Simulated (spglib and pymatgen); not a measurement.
## Sn2S3 in Pnma

Space group Pnma (No. 62); a = 9.1178 Å, b = 3.7635 Å, c = 14.4736 Å, α = 90.00°, β = 90.00°, γ = 90.00°

| atom | site | symmetry | x | y | z |
|---|---|---|---|---|---|
| Sn | 4c | .m. | 0.1592 | 0.2500 | 0.0510 |
| Sn | 4c | .m. | 0.0300 | 0.2500 | 0.6645 |
| S | 4c | .m. | 0.0208 | 0.2500 | 0.8960 |
| S | 4c | .m. | 0.1672 | 0.2500 | 0.4982 |
| S | 4c | .m. | 0.2803 | 0.2500 | 0.2075 |

### Question
List all atoms of the conventional cell.

### Answer
20 atoms, in fractional coordinates:

```json
[
 {"atom": "Sn", "x": "0.1592", "y": "0.2500", "z": "0.0510"},
 {"atom": "Sn", "x": "0.3408", "y": "0.7500", "z": "0.5510"},
 {"atom": "Sn", "x": "0.6592", "y": "0.2500", "z": "0.4490"},
 {"atom": "Sn", "x": "0.8408", "y": "0.7500", "z": "0.9490"},
 {"atom": "Sn", "x": "0.0300", "y": "0.2500", "z": "0.6645"},
 {"atom": "Sn", "x": "0.4700", "y": "0.7500", "z": "0.1645"},
 {"atom": "Sn", "x": "0.5300", "y": "0.2500", "z": "0.8355"},
 {"atom": "Sn", "x": "0.9700", "y": "0.7500", "z": "0.3355"},
 {"atom": "S", "x": "0.0208", "y": "0.2500", "z": "0.8960"},
 {"atom": "S", "x": "0.4792", "y": "0.7500", "z": "0.3960"},
 {"atom": "S", "x": "0.5208", "y": "0.2500", "z": "0.6040"},
 {"atom": "S", "x": "0.9792", "y": "0.7500", "z": "0.1040"},
 {"atom": "S", "x": "0.1672", "y": "0.2500", "z": "0.4982"},
 {"atom": "S", "x": "0.3328", "y": "0.7500", "z": "0.9982"},
 {"atom": "S", "x": "0.6672", "y": "0.2500", "z": "0.0018"},
 {"atom": "S", "x": "0.8328", "y": "0.7500", "z": "0.5018"},
 {"atom": "S", "x": "0.2197", "y": "0.7500", "z": "0.7075"},
 {"atom": "S", "x": "0.2803", "y": "0.2500", "z": "0.2075"},
 {"atom": "S", "x": "0.7197", "y": "0.7500", "z": "0.7925"},
 {"atom": "S", "x": "0.7803", "y": "0.2500", "z": "0.2925"}
]
```

Structure: Materials Project mp-1509, relaxed with DFT. Analysis: spglib and pymatgen, 0.01 Å.
